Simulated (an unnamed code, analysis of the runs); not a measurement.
# A single-molecule junction: (C≡C)1 chain with thiolate ends, between Pd atomic chains

Aim: how well does this molecule conduct, and through which levels?

Calculated with the unnamed code; DFT PBE, plane waves, PAW; relaxation of a junction, electrodes held but for their tips, in the first sound run; inputs show where later runs differ.

This is a report of a sequence of runs, with most program output left out.

## Step 1: Set-up

The cell holds 16 atoms: 12 Pd, 2 S and 2 C. Its edges and angles: a = 9.550 Å, b = 7.000 Å, c = 34.283 Å, α = 90.0°, β = 90.0°, γ = 90.0°. Electrodes: Pd atomic chain; the apex atoms were set 7.003 Å apart; the free molecule is SC#CS. Regions: lower lead, 6 atoms (6 Pd); bridge, 4 atoms (2 S and 2 C); upper lead, 6 atoms (6 Pd). Vacuum lies along a and b. The structure is stacked along c, and the current runs across the ab planes.

## Step 2: Relaxing the junction

The bridge and the electrodes' tips relax, while 8 atoms stay at the lead's spacing, so that the ends still repeat as a lead. A lower cutoff serves here, since only the geometry is wanted.

Contents of input.yaml:

```yaml
crystal:
  lattice:
    - [9.55, 0.0, 0.0]
    - [0.0, 7.0, 0.0]
    - [0.0, 0.0, 34.2827700396]
  atoms:
    - { symbol: Pd, position: [0.499999991, 0.500007529, 0.0], spin: 0.6 }
    - { symbol: Pd, position: [0.499999991, 0.500007529, 0.072339545], spin: 0.6 }
    - { symbol: Pd, position: [0.499999991, 0.500007529, 0.144679091], spin: 0.6 }
    - { symbol: Pd, position: [0.499999991, 0.500007529, 0.217018636], spin: 0.6 }
    - { symbol: Pd, position: [0.499999991, 0.500007529, 0.289358182], spin: 0.6 }
    - { symbol: Pd, position: [0.499999991, 0.500007529, 0.361697727], spin: 0.6 }
    - { symbol: S, position: [0.340276164, 0.499992515, 0.414018881] }
    - { symbol: C, position: [0.458145053, 0.499992476, 0.450778354] }
    - { symbol: C, position: [0.541854958, 0.499992471, 0.476882103] }
    - { symbol: S, position: [0.659723836, 0.499992516, 0.513641578] }
    - { symbol: Pd, position: [0.499999991, 0.500007529, 0.565962728], spin: 0.6 }
    - { symbol: Pd, position: [0.499999991, 0.500007529, 0.638302273], spin: 0.6 }
    - { symbol: Pd, position: [0.499999991, 0.500007529, 0.710641818], spin: 0.6 }
    - { symbol: Pd, position: [0.499999991, 0.500007529, 0.782981364], spin: 0.6 }
    - { symbol: Pd, position: [0.499999991, 0.500007529, 0.855320909], spin: 0.6 }
    - { symbol: Pd, position: [0.499999991, 0.500007529, 0.927660455], spin: 0.6 }
magnetization:
  spin_polarized: true
kpoints:
  mp_grid: { grid: [1, 1, 1] }
scf:
  occupations: { method: fermi_dirac, width: 0.1 }
hamiltonian:
  xc: pbe
relax:
  constraints: [{ sites: [0, 1, 2, 3, 12, 13, 14, 15] }]
  f_tol: 0.07
  max_steps: 30
basis:
  ecutwfc: "340 eV"
```

The run is started by

```bash
dft run input.yaml --threads 8 --pin off --max-ram 16384MiB --backend cpu --events-out ev --progress --plain --runs-dir out
```

The job ended after 85 s (8 threads of Arm Neoverse V2, shared host; peak memory 2 GiB; 10 min of CPU time).

Step by step:

```
step  energy less that of the first step (eV)  largest force component (eV/Å)
   1                                   0.0000                          5.0294
   2                                  -0.4062                          1.7007
   3                                  -0.6057                          0.2874
   4                                  -0.7233                          0.4150
   5                                  -0.8009                          0.2194
   6                                  -0.8409                          0.2012
   7                                  -0.8549                          0.1375
   8                                  -0.8592                          0.1319
   9                                  -0.8592                          0.2494
  10                                  -0.8592                          0.1315
  11                                  -0.8592                          0.2485
  12                                  -0.8600                          0.0196
  13                                  -0.8601                          0.0114
```

Relaxation step 9 was tried and not accepted.

Forces are held to the 2 operations that the run works with; a distortion that breaks them can't arise in this run.

The atoms that moved most (Å):

```csv
atom,dx,dy,dz,length
Pd12,0.853,0.000,0.127,0.862
Pd5,-0.853,0.000,-0.127,0.862
S7,0.526,0.000,-0.306,0.609
S10,-0.526,0.000,0.306,0.609
Pd6,0.312,0.000,-0.277,0.418
Pd11,-0.312,0.000,0.277,0.418
C9,-0.165,0.000,0.144,0.219
C8,0.165,0.000,-0.144,0.219
```

The relaxed structure:

```cif
data_structure
_symmetry_space_group_name_H-M 'P 1'
_symmetry_Int_Tables_number 1
_cell_length_a 9.5500
_cell_length_b 7.0000
_cell_length_c 34.2828
_cell_angle_alpha 90.000
_cell_angle_beta 90.000
_cell_angle_gamma 90.000
_cell_volume 2291.80
loop_
_atom_site_label
_atom_site_type_symbol
_atom_site_fract_x
_atom_site_fract_y
_atom_site_fract_z
_atom_site_occupancy
Pd1 Pd 0.50000 0.50001 0.00000 1
Pd2 Pd 0.50000 0.50001 0.07234 1
Pd3 Pd 0.50000 0.50001 0.14468 1
Pd4 Pd 0.50000 0.50001 0.21702 1
Pd5 Pd 0.41070 0.49998 0.28565 1
Pd6 Pd 0.53269 0.50001 0.35361 1
S7 S 0.39534 0.50000 0.40508 1
C8 C 0.47540 0.50000 0.44659 1
C9 C 0.52460 0.50000 0.48107 1
S10 S 0.60466 0.50000 0.52258 1
Pd11 Pd 0.46731 0.50001 0.57405 1
Pd12 Pd 0.58930 0.49998 0.64201 1
Pd13 Pd 0.50000 0.50001 0.71064 1
Pd14 Pd 0.50000 0.50001 0.78298 1
Pd15 Pd 0.50000 0.50001 0.85532 1
Pd16 Pd 0.50000 0.50001 0.92766 1
```

This step gave:

```yaml
energy_at_zero_smearing: -85949.1951 eV
total_moment: 3.889 μB
absolute_moment: 4.060 μB
```

Site moment by atom:

| atom | site moment (μB) |
| --- | --- |
| Pd1 | 0.224 |
| Pd2 | 0.299 |
| Pd3 | 0.364 |
| Pd4 | 0.434 |
| Pd5 | 0.337 |
| Pd6 | 0.030 |
| S7 | -0.006 |
| C8 | -0.004 |
| C9 | -0.004 |
| S10 | -0.006 |
| Pd11 | 0.030 |
| Pd12 | 0.337 |
| Pd13 | 0.434 |
| Pd14 | 0.364 |
| Pd15 | 0.299 |
| Pd16 | 0.224 |

The largest force component on a free atom ends at 0.011 eV/Å, under the limit of 0.07. The apex atoms end 7.58 Å apart, and their nearest bridge atoms lie at 2.20 Å (Pd–S) and 2.20 Å (Pd–S).

## Step 3: The open system, functional PBE

This step: DFT PBE, plane waves, PAW; transmission of a junction between electrodes (unnamed code).

The cell is now read as a scatterer between two semi-infinite leads, named by two sites one period apart. The scattering states in its self-consistent potential are matched to the leads' states at each energy. One point across is taken, as for a wire in vacuum.

Contents of input.yaml:

```yaml
crystal:
  lattice:
    - [9.55, 0.0, 0.0]
    - [0.0, 7.0, 0.0]
    - [0.0, 0.0, 34.2827700396]
  atoms:
    - { symbol: Pd, position: [0.5, 0.500007529, 2.0e-10], spin: 0.22 }
    - { symbol: Pd, position: [0.5, 0.500007529, 0.0723395458], spin: 0.3 }
    - { symbol: Pd, position: [0.5, 0.500007529, 0.1446790912], spin: 0.36 }
    - { symbol: Pd, position: [0.5, 0.500007529, 0.2170186368], spin: 0.43 }
    - { symbol: Pd, position: [0.4106960832, 0.4999847919, 0.285652731], spin: 0.34 }
    - { symbol: Pd, position: [0.5326897459, 0.5000063262, 0.3536062949] }
    - { symbol: S, position: [0.3953383607, 0.4999955342, 0.40508073] }
    - { symbol: C, position: [0.4754039948, 0.4999974793, 0.4465861765] }
    - { symbol: C, position: [0.5245960052, 0.4999974793, 0.481074279] }
    - { symbol: S, position: [0.6046616393, 0.4999955342, 0.5225797255] }
    - { symbol: Pd, position: [0.4673102541, 0.5000063262, 0.5740541606] }
    - { symbol: Pd, position: [0.5893039168, 0.4999847919, 0.6420077245], spin: 0.34 }
    - { symbol: Pd, position: [0.5, 0.500007529, 0.7106418188], spin: 0.43 }
    - { symbol: Pd, position: [0.5, 0.500007529, 0.7829813642], spin: 0.36 }
    - { symbol: Pd, position: [0.5, 0.500007529, 0.8553209097], spin: 0.3 }
    - { symbol: Pd, position: [0.5, 0.500007529, 0.9276604552], spin: 0.22 }
magnetization:
  spin_polarized: true
kpoints:
  mp_grid: { grid: [1, 1, 3] }
scf:
  occupations: { method: fermi_dirac, width: 0.05 }
hamiltonian:
  xc: pbe
output:
  transmission:
    leads: [[15, 0]]
    e_range: [-2.0, 2.0]
    de: 0.035
    kmesh: [1, 1]
    reduced_basis: true
  dos: { projected: true, e_range: [-5, 4] }
  write_potential: true
  write_density: true
  volumetric_format: npy
  elf: true
```

It took 1.8 min on 8 threads; peak memory 5.2 GiB; 12 min of CPU time.

Numbers from this step:

| Item | Value |
| --- | --- |
| energy at zero smearing | -85949.5521 eV |
| total moment | 6.483 μB |
| absolute moment | 7.305 μB |
| transmission at the energy nearest the Fermi level, spin up | 0.8756 |
| transmission at the energy nearest the Fermi level, spin down | 0.9885 |
| channels at the energy nearest the Fermi level, spin up | 2 |
| channels at the energy nearest the Fermi level, spin down | 4 |
| step of the lead's Hamiltonian | 75.1 meV |
| conductance of the lead as this run defines it | 3.053 G₀ |
| conductance of the junction | 0.9374 G₀ |

Table of transmission by energy, zero at the Fermi level:

| energy (eV) | spin up | spin down |
| --- | --- | --- |
| -2.000 | 0.264 | 0.0806 |
| -1.790 | 0.317 | 0.137 |
| -1.615 | 0.523 | 0.345 |
| -1.405 | 0.259 | 0.344 |
| -1.195 | 0.506 | 0.930 |
| -1.125 | 1.89 | 0.0411 |
| -0.985 | 0.996 | 0.268 |
| -0.810 | 1.04 | 0.502 |
| -0.635 | 1.42 | 1.10 |
| -0.600 | 0.928 | 1.13 |
| -0.390 | 1.04 | 1.93 |
| -0.215 | 0.999 | 0.862 |
| -0.005 | 0.876 | 0.989 |
| 0.030 | 0.815 | 1.54 |
| 0.205 | 0.556 | 0.606 |
| 0.415 | 0.408 | 0.581 |
| 0.590 | 0.334 | 0.398 |
| 0.800 | 0.251 | 0.250 |
| 1.010 | 0.184 | 0.180 |
| 1.185 | 0.145 | 0.146 |
| 1.395 | 0.118 | 0.121 |
| 1.605 | 0.106 | 0.107 |
| 1.815 | 0.106 | 0.102 |

The open channels of the lead by energy, zero at the Fermi level:

| energy (eV) | spin up | spin down |
| --- | --- | --- |
| -2.000 | 3 | 3 |
| -1.895 | 3 | 3 |
| -1.790 | 3 | 3 |
| -1.685 | 3 | 3 |
| -1.615 | 3 | 3 |
| -1.510 | 3 | 3 |
| -1.405 | 3 | 3 |
| -1.300 | 5 | 3 |
| -1.195 | 5 | 3 |
| -1.090 | 5 | 3 |
| -0.985 | 5 | 5 |
| -0.915 | 5 | 5 |
| -0.810 | 5 | 3 |
| -0.705 | 5 | 5 |
| -0.600 | 4 | 5 |
| -0.495 | 4 | 5 |
| -0.390 | 4 | 6 |
| -0.285 | 4 | 4 |
| -0.215 | 4 | 4 |
| -0.110 | 4 | 4 |
| -0.005 | 2 | 4 |
| 0.100 | 1 | 4 |
| 0.205 | 1 | 4 |
| 0.310 | 1 | 4 |
| 0.415 | 1 | 4 |
| 0.485 | 1 | 3 |
| 0.590 | 1 | 1 |
| 0.695 | 1 | 1 |
| 0.800 | 1 | 1 |
| 0.905 | 1 | 1 |
| 1.010 | 1 | 1 |
| 1.115 | 1 | 1 |
| 1.185 | 1 | 1 |
| 1.290 | 1 | 1 |
| 1.395 | 1 | 1 |
| 1.500 | 1 | 1 |
| 1.605 | 1 | 1 |
| 1.710 | 1 | 1 |
| 1.815 | 1 | 1 |
| 1.885 | 1 | 1 |

Projected DOS an atom over height of the atomic layer and energy from the Fermi level. Layers: Pd Pd Pd Pd Pd Pd S C C S Pd Pd Pd Pd Pd Pd (hydrogen named only where alone); broadened by a Gaussian of 0.15 eV, since few k-points sample the long cell.

Ten even steps from '_' (0.00 states/eV) to '@' (6.29 states/eV), each cell a mean:
```
________________________________
________________________________
________________________________
........________________........
::::::::::....____....::::::::::
==--::--==::..____..::==--::--==
**++==++@@==________==@@++==++**
%%%%##**@@--________--@@**##%%%%
%%%%@@%%****________****%%@@%%%%
++++****--%%________%%--****++++
::::::----++________++----::::::
::::::::--==________==--::::::::
::::::::::==__....__==::::::::::
::--::::::--________--::::::--::
::::::::::..________..::::::::::
..........____________..........
______..____..____..____..______
____..______..____..______..____
__....______..____..______....__
____________::____::____________
______________....______________
____________..::::..____________
```
Columns: height of the atomic layer (Å) from 8.4e-9 to 31.8 (not evenly spaced); rows upwards: energy from the Fermi level (eV) from -4.97 to 1.47.

Site moment by atom:

| atom | site moment (μB) |
| --- | --- |
| Pd1 | 0.555 |
| Pd2 | 0.604 |
| Pd3 | 0.597 |
| Pd4 | 0.619 |
| Pd5 | 0.468 |
| Pd6 | 0.010 |
| S7 | -0.031 |
| C8 | -0.015 |
| C9 | -0.015 |
| S10 | -0.031 |
| Pd11 | 0.010 |
| Pd12 | 0.468 |
| Pd13 | 0.619 |
| Pd14 | 0.597 |
| Pd15 | 0.604 |
| Pd16 | 0.555 |

Spin density in the ca plane at fractional y = 0.500, with atoms of Pd and S and C within 0.2 Å of it.

Ten even steps from '0' (-0.02 e/Å³) to '9' (0.59 e/Å³), each cell a mean:
```
00000000000000000000000000000000000000000000
00000000000000000000000000000000000000000000
00000000000000000000000000000000000000000000
00000000000000000000000000000000000000000000
00000000000000000000000000000000000000000000
00000000000000000000000000000000000000000000
00000000000000000000000000000000000000000000
00000000000000000000000000000000000000000110
00000000000000000000000000000000000000001221
01110000000000000000000000000000000000002667
14221000000000001000000000000000000000001324
29784000100000100000000000000000000001000011
15473001211000000000000000000000000000000000
01121004656100000000000000000000000100000000
00000004444100000000000000000000000000000000
00000000121000000000000000000000000000000000
00000000010000000000000000000000000000000000
00000000000000000000000000000000000000000000
00000000000000000000000000000000000000000000
00000000000000000000000000000000000000000000
00000000000000000000000000000000000000000000
00000000000000000000000000000000000000000000
00000000000000000000000000000000000000000000
00000000000000000000000000000000000000000000
```
Columns run along c (16.0 Å, from fractional 0.19 to 0.66 of the cell), rows up along a (9.6 Å). Atoms in or near the plane, at fractional coordinates: Pd at (0.22, 0.50), Pd at (0.29, 0.41), Pd at (0.35, 0.53), S at (0.41, 0.40), C at (0.45, 0.48), C at (0.48, 0.52), S at (0.52, 0.60), Pd at (0.57, 0.47), Pd at (0.64, 0.59).

Electrostatic potential energy in the ca plane at fractional y = 0.500, with atoms of Pd and S and C within 0.2 Å of it. With pseudopotentials it is smooth inside the atoms' cores, unlike the true potential.

Values in eV, 13 rows by 16 columns, each cell a mean:
```
  2   2   2   2   2   2   2   2   2   2   2   2   2   2   2   2
  2   2   2   2   2   2   2   2   2   2   2   2   2   2   2   2
  2   2   2   2   2   2   2   2   2   2   2   2   2   2   2   2
  2   2   2   2   2   2   1   1   1   2   2   2  -3  -4   1   1
 -1   1  -2   1   2   1  -5 -10   0   2   1  -2 -26 -30  -1   0
-27  -8 -34  -9   0   0 -25 -46  -6  -1  -8 -34 -33 -31 -14  -8
-44 -16 -53 -21 -20 -16 -22 -43 -14 -17 -49 -40 -13  -9 -46 -32
-16  -4 -21  -8 -44 -38  -3  -7 -31 -34 -24  -3   0  -2 -35 -24
  1   2   1   0 -22 -18   0   0 -21 -23  -1   2   2   1  -3  -2
  2   2   2   2   0   0   1   1   0   0   2   2   2   2   1   1
  2   2   2   2   2   2   2   2   2   2   2   2   2   2   2   2
  2   2   2   2   2   2   2   2   2   2   2   2   2   2   2   2
  2   2   2   2   2   2   2   2   2   2   2   2   2   2   2   2
```
Columns run along c (16.0 Å, from fractional 0.15 to 0.61 of the cell; values clipped at the 3rd and 97th percentile), rows up along a (9.6 Å). Atoms in or near the plane, at fractional coordinates: Pd at (0.22, 0.50), Pd at (0.29, 0.41), Pd at (0.35, 0.53), S at (0.41, 0.40), C at (0.45, 0.48), C at (0.48, 0.52), S at (0.52, 0.60), Pd at (0.57, 0.47).

ELF in the ca plane at fractional y = 0.500, with atoms of Pd and S and C within 0.2 Å of it. It is the smooth field of the valence electrons, not physical close to the nuclei.

Ten even steps from '0' (0.00) to '9' (0.95), each cell a mean:
```
00000000000000000000000000000000000000000000
00000000000000000000000000000000000000000000
00000000000000000000000000000000000000000000
00000000000000000000000000000122100000000000
00000000000000000000000000001356520000000000
00000000000000000000000000002688851000000111
00110000000000011000000000013799973000001122
11111100000000121100000011124799984100012344
11221111111001243110001244556754685211113555
23432111121102555311013577778830485222213533
35554212222114534522236788726964873344223545
45345222333224535435567548714876743555422454
45454224555323454368678416977753325435522222
24543235435322332486258867886421124545311222
22222225445311222574037766654200012454100111
11111124554211111588887533321000011222100000
11111112332100000489997410000000001111000000
00000011111100000268997300000000000000000000
00000001111000000146775200000000000000000000
00000000000000000013442100000000000000000000
00000000000000000000111000000000000000000000
00000000000000000000000000000000000000000000
00000000000000000000000000000000000000000000
00000000000000000000000000000000000000000000
```
Columns run along c (16.0 Å, from fractional 0.19 to 0.66 of the cell), rows up along a (9.6 Å). Atoms in or near the plane, at fractional coordinates: Pd at (0.22, 0.50), Pd at (0.29, 0.41), Pd at (0.35, 0.53), S at (0.41, 0.40), C at (0.45, 0.48), C at (0.48, 0.52), S at (0.52, 0.60), Pd at (0.57, 0.47), Pd at (0.64, 0.59).

By hand: the program gives 1.0865 × 10^14 S/m² over the cell's cross-section of 66.85 Å² = 6.685 × 10^-19 m², so one cell conducts 7.263 × 10^-5 S. Divided by G0 = 2e²/h = 7.748 × 10^-5 S this is 0.937 G0, a resistance of 13.8 kΩ.

The conductance is 0.937 G₀, with 2 spin-up and 4 spin-down channels open in the lead. The value hangs on where a semilocal functional puts the molecule's levels, which is known only roughly. The lead's Hamiltonian steps by 75.1 meV, which the program calls too much for a lead. The largest term of the program's error estimate is 31 %.

## Step 4: Landauer integrals

This step: Landauer integrals over the computed T(E), interpolated linearly between its energies (analysis of the runs above).

Conductance and thermopower are moments of T(E) over the thermal window; sliding the window along E stands for a gate that leaves T(E) rigid.

Numbers from this step:

```yaml
conductance_at_300_k_interpolated_from_t_e: 0.9358 G₀
thermopower_at_300_k: -2.974 μV/K
lorenz_number_over_l0: 0.8788
spin_polarisation_of_the_transmission: -10.36 %
```

T(E) held rigid; rough near sharp steps of T(E). Conductance at 300 K against shift of the leads' level:

```
shift of the leads' level (eV)  conductance at 300 K (G₀)
                         -1.65                      0.389
                         -1.55                      0.435
                         -1.45                      0.343
                         -1.40                      0.283
                         -1.30                      0.178
                         -1.20                      0.534
                         -1.10                      0.831
                         -1.05                      0.723
                         -0.95                      0.661
                         -0.85                      0.735
                         -0.75                      0.930
                         -0.65                       1.12
                         -0.60                       1.04
                         -0.50                      0.950
                         -0.40                       1.27
                         -0.30                       1.13
                         -0.20                      0.928
                         -0.15                      0.884
                         -0.05                      0.874
                          0.05                      0.887
                          0.15                      0.634
                          0.20                      0.590
                          0.30                      0.542
                          0.40                      0.500
                          0.50                      0.443
                          0.60                      0.362
                          0.65                      0.328
                          0.75                      0.274
                          0.85                      0.232
                          0.95                      0.199
                          1.05                      0.173
                          1.10                      0.162
                          1.20                      0.144
                          1.30                      0.130
                          1.40                      0.120
                          1.45                      0.115
                          1.55                      0.109
                          1.65                      0.105
```

T(E) held rigid; rough near sharp steps of T(E). The thermopower at 300 K by shift of the leads' level:

shift of the leads' level (eV), thermopower at 300 K (μV/K) and a bar from the least value:
```
     -1.6       -8.0 #################
     -1.4       33.9 ##############################
     -1.2      -61.3 
     -1.0        5.5 #####################
     -0.8      -17.5 ##############
     -0.6       14.2 ########################
     -0.4      -12.9 ###############
     -0.2        9.0 ######################
      0.0       -3.0 ##################
      0.2        8.9 ######################
      0.4        7.0 ######################
      0.6       14.9 ########################
      0.8       12.2 #######################
      1.0       10.3 #######################
      1.2        8.1 ######################
      1.4        5.5 #####################
      1.6        2.7 ####################
```

The two levels move by half the bias each and T(E) is held rigid. The current from the zero-bias T(E) by bias:

```csv
bias (V),current from the zero-bias T(E) (μA)
0.000,0
0.100,7.10
0.200,13.6
0.300,19.5
0.400,25.4
0.500,31.4
0.600,37.6
0.700,44.4
0.800,51.4
0.900,57.9
1.000,63.5
1.100,68.8
1.200,74.1
1.300,79.7
1.400,85.1
1.500,90.1
1.600,94.5
1.700,98.4
1.800,102
1.900,105
2.000,109
```

By hand, Mott's formula: S = −(π²k²T/3e) d ln T/dE, and π²k²T/3e = 7.33 μV/K × eV at 300 K. The computed T is 1.65 at -0.075 eV and 1.56 at +0.065 eV (both spins added), so d ln T/dE ≈ -0.427 per eV and S ≈ 3.13 μV/K, against -2.97 from the integrals. The signs differ: ln T is not straight over the thermal window, so the sign is not firm.

The thermopower is -2.97 μV/K. The Lorenz ratio is 0.88, where the Wiedemann-Franz law gives 1. These values rest on a semilocal level alignment and on the mesh across the current. Moving the level by up to 0.1 eV either way gives -6.4 to 25 μV/K.

(Part 1 of 2 ends here.)

[Logs are printed without paths, hosts, clocks, repeated set-up lines and the standing remarks that a program may print on its own settings, such as how far it seeks lower states.]

[Hosts, paths, dates, database ids (printed as entryN), source tags and the programs' standing remarks are cut or masked in the printed files.]
